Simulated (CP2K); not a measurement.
Band structure of BW₂ (P1, 6 atoms in the cell).

```yaml
crystal:
  lattice:
    - [4.60164, 0.00000, 0.00000]
    - [-2.13365, 4.07709, 0.00000]
    - [-1.23399, -2.03854, 3.93658]
  atoms:
    - { symbol: B, position: [0.23955, 0.25602, 0.99377] }
    - { symbol: B, position: [0.74808, 0.75957, 0.99575] }
    - { symbol: W, position: [0.68330, 0.84088, 0.54025] }
    - { symbol: W, position: [0.34963, 0.16450, 0.50991] }
    - { symbol: W, position: [0.81435, 0.30987, 0.12754] }
    - { symbol: W, position: [0.16510, 0.66916, 0.83278] }
```

Method: LDA (Pade form), GPW, DZVP-MOLOPT-SR-GTH basis, GTH-PADE potentials (GTH_POTENTIALS) in CP2K.

Settings: CUTOFF = 500 Ry; REL_CUTOFF = 50 Ry; SMEAR/METHOD = GAUSSIAN; SIGMA = 0.136 eV; KPOINTS/SCHEME = MONKHORST-PACK 4 4 4; GAMMA_CENTERED = T; XC_FUNCTIONAL = PADE; B/BASIS_SET = DZVP-MOLOPT-SR-GTH-q3; B/POTENTIAL = GTH-PADE-q3; W/BASIS_SET = DZVP-MOLOPT-SR-GTH-q14; W/POTENTIAL = GTH-PADE-q14; METHOD = GPW; EPS_DEFAULT = 1e-11; EXTRAPOLATION = USE_GUESS.

The starting cell comes from a database of computed structures (which also holds hypothetical and non-ambient phases and stackings), without a prior relaxation at this level. Its atoms were displaced at random from the sites of space group no. 140. Spin-orbit coupling is off. Spin polarisation is off. Values carry the incompleteness of an atom-centred basis.

Levels in eV from the Fermi level, bands 28 to 33:
```
point     28     29     30     31     32    33
-----  -----  -----  -----  -----  -----  ----
Γ      -2.75  -1.59  -1.24   0.22   0.83  1.11
X      -2.07  -1.69  -0.62  -0.52   0.21  0.46
M      -2.05  -1.84  -1.56  -0.74  -0.35  0.38
Z      -2.06  -1.64  -1.13  -1.02  -0.66  0.16
P      -3.03  -2.43  -1.94  -0.13   0.20  1.36
N      -2.76  -1.91  -1.81   0.21   0.59  1.59
Z1     -2.06  -1.64  -1.13  -1.02  -0.66  0.16
```

Bands cross the Fermi level along this path, so the cell is metallic at this level.

Higher empty bands are left out: an atom-centred basis made for the valence describes them poorly.
